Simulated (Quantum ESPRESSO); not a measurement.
## Worked example: self-consistent single point of Be3Fe (P1, 4 atoms in the cell) in Quantum ESPRESSO

Method: PBEsol, PSlibrary ultrasoft (PBE) pseudopotentials (plane waves; Quantum ESPRESSO).

Input:

```fortran
&CONTROL
    calculation = 'scf'
    prefix = 'Be3Fe'
    outdir = './work'
    pseudo_dir = './'
    tprnfor = .true.
    tstress = .true.
/
&SYSTEM
    ibrav = 0
    nat = 4
    ntyp = 2
    ecutwfc = 55
    ecutrho = 330
    occupations = 'smearing'
    smearing = 'gaussian'
    degauss = 0.0147
    nspin = 2
    starting_magnetization(2) = 0.500
    input_dft = 'pbesol'
/
&ELECTRONS
    conv_thr = 1.0e-11
    mixing_beta = 0.4
/
ATOMIC_SPECIES
Be     9.0122  Be.pbe-n-rrkjus_psl.1.0.0.UPF
Fe    55.8450  Fe.pbe-n-rrkjus_psl.1.0.0.UPF
ATOMIC_POSITIONS {angstrom}
Be    0.020541738    1.617861066    1.617520971
Be    1.594925707    0.021325576    1.629362755
Be    1.604555254    1.621913055   -0.020979003
Fe    0.018977301   -0.022099697    0.013095277
K_POINTS {automatic}
6 6 6  0 0 0
CELL_PARAMETERS {angstrom}
   3.239000000     0.000000000     0.000000000
   0.000000000     3.239000000     0.000000000
   0.000000000     0.000000000     3.239000000
```

Output (repeated stretches shortened):

```
     file Fe.pbe-n-rrkjus_psl.1.0.0.UPF: wavefunction(s)  3D renormalized
     G-vector sticks info
     --------------------
     sticks:   dense  smooth     PW     G-vecs:    dense   smooth      PW
     Sum         981     665    213                23127    12557    2205

     bravais-lattice index     =            0
     lattice parameter (alat)  =       6.1208  a.u.
     unit-cell volume          =     229.3134 (a.u.)^3
     number of atoms/cell      =            4
     number of atomic types    =            2
     number of electrons       =        14.00
     number of Kohn-Sham states=           11
     kinetic-energy cutoff     =      55.0000  Ry
     charge density cutoff     =     330.0000  Ry
     scf convergence threshold =      1.0E-11
     mixing beta               =       0.4000
     number of iterations used =            8  plain     mixing
     Exchange-correlation= PBESOL
                           (   1   4  10   8   0   0   0)

     crystal axes: (cart. coord. in units of alat)
               a(1) = (   1.000000   0.000000   0.000000 )
               a(2) = (   0.000000   1.000000   0.000000 )
               a(3) = (   0.000000   0.000000   1.000000 )

     reciprocal axes: (cart. coord. in units 2 pi/alat)
               b(1) = (  1.000000  0.000000  0.000000 )
               b(2) = (  0.000000  1.000000  0.000000 )
               b(3) = (  0.000000  0.000000  1.000000 )

     ./Be.pbe-n-rrkjus_psl.1.0.0.UPF
     Pseudo is Ultrasoft + core correction, Zval =  2.0
     Using radial grid of 1041 points,  4 beta functions with:
     Q(r) pseudized with 0 coefficients

     ./Fe.pbe-n-rrkjus_psl.1.0.0.UPF
     Pseudo is Ultrasoft + core correction, Zval =  8.0
     Using radial grid of 1191 points,  6 beta functions with:
     Q(r) pseudized with 0 coefficients

     atomic species   valence    mass     pseudopotential
     Be                2.00     9.01220     Be( 1.00)
     Fe                8.00    55.84500     Fe( 1.00)

     Starting magnetic structure
     atomic species   magnetization
     Be              0.000
     Fe              0.500

     No symmetry found

   Cartesian axes

     site n.     atom                  positions (alat units)
         1        Be     tau(   1) = (   0.0063420   0.4994940   0.4993890  )
         2        Be     tau(   2) = (   0.4924130   0.0065840   0.5030450  )
         3        Be     tau(   3) = (   0.4953860   0.5007450  -0.0064770  )
         4        Fe     tau(   4) = (   0.0058590  -0.0068230   0.0040430  )

     number of k points=   112  Gaussian smearing, width (Ry)=  0.0147

     Number of k-points >= 100: set verbosity='high' to print them.

     Dense  grid:    23127 G-vectors     FFT dimensions: (  36,  36,  36)

     Smooth grid:    12557 G-vectors     FFT dimensions: (  30,  30,  30)

     Initial potential from superposition of free atoms

     starting charge      13.9990, renormalised to      14.0000

     Self-consistent Calculation

     iteration #  1     ecut=    55.00 Ry     beta= 0.40
     Davidson diagonalization with overlap
     ethr =  1.00E-02,  avg # of iterations =  2.4

     total energy              =     -68.67650228 Ry
     estimated scf accuracy    <       0.59914266 Ry

     total magnetization       =     2.33 Bohr mag/cell
     absolute magnetization    =     2.58 Bohr mag/cell

     iteration #  2     ecut=    55.00 Ry     beta= 0.40
     Davidson diagonalization with overlap
     ethr =  4.28E-03,  avg # of iterations =  3.0

     total energy              =     -68.68246837 Ry
     estimated scf accuracy    <       3.09825568 Ry

     total magnetization       =     0.74 Bohr mag/cell
     absolute magnetization    =     0.91 Bohr mag/cell

     iteration #  3     ecut=    55.00 Ry     beta= 0.40
     Davidson diagonalization with overlap
     ethr =  4.28E-03,  avg # of iterations =  1.5

     total energy              =     -68.98232311 Ry
     estimated scf accuracy    <       0.01524447 Ry

     total magnetization       =     1.87 Bohr mag/cell
     absolute magnetization    =     2.12 Bohr mag/cell

   [... 13 blocks of this kind left out ...]

     iteration # 17     ecut=    55.00 Ry     beta= 0.40
     Davidson diagonalization with overlap
     ethr =  2.04E-12,  avg # of iterations =  2.5

     total energy              =     -69.00587312 Ry
     estimated scf accuracy    <          7.4E-11 Ry

     total magnetization       =     1.53 Bohr mag/cell
     absolute magnetization    =     1.73 Bohr mag/cell

     iteration # 18     ecut=    55.00 Ry     beta= 0.40
     Davidson diagonalization with overlap
     ethr =  5.28E-13,  avg # of iterations =  2.8

     Magnetic moment per site  (integrated on atomic sphere of radius R)
     atom   1 (R=0.286)  charge=  1.1388  magn= -0.0163
     atom   2 (R=0.286)  charge=  1.1391  magn= -0.0162
     atom   3 (R=0.286)  charge=  1.1389  magn= -0.0163
     atom   4 (R=0.286)  charge=  6.0722  magn=  1.5149

     End of self-consistent calculation

     Number of k-points >= 100: set verbosity='high' to print the bands.

     the Fermi energy is     9.7936 ev

!    total energy              =     -69.00587312 Ry
     estimated scf accuracy    <          7.2E-12 Ry
     smearing contrib. (-TS)   =      -0.00178861 Ry
     internal energy E=F+TS    =     -69.00408451 Ry

     The total energy is F=E-TS. E is the sum of the following terms:
     one-electron contribution =      -0.05475174 Ry
     hartree contribution      =      13.13700627 Ry
     xc contribution           =     -35.44478894 Ry
     ewald contribution        =     -46.64155010 Ry

     total magnetization       =     1.53 Bohr mag/cell
     absolute magnetization    =     1.73 Bohr mag/cell

     convergence has been achieved in  18 iterations

     Forces acting on atoms (cartesian axes, Ry/au):

     atom    1 type  1   force =    -0.00727547   -0.00196818    0.00183732
     atom    2 type  1   force =     0.01319592   -0.00882004   -0.00249216
     atom    3 type  1   force =     0.00967774   -0.00349751    0.00839434
     atom    4 type  2   force =    -0.01559820    0.01428572   -0.00773950

     Total force =     0.031654     Total SCF correction =     0.000001

          total   stress  (Ry/bohr**3)                   (kbar)     P=      -34.16
  -0.00023356  -0.00001135   0.00000527          -34.36       -1.67        0.78
  -0.00001135  -0.00023114   0.00000241           -1.67      -34.00        0.35
   0.00000527   0.00000241  -0.00023203            0.78        0.35      -34.13

   JOB DONE.
```

The run converged in 18 iterations.

The starting cell comes from a database of computed structures (which also holds hypothetical and non-ambient phases and stackings), without a prior relaxation at this level. Its atoms were displaced at random from the sites of space group no. 221. With one magnetic atom in the cell only a parallel order is possible. With a pressure of about -3 GPa the cell is away from its equilibrium volume at this level.

Cost on one core of a shared machine: roughly 70 s.
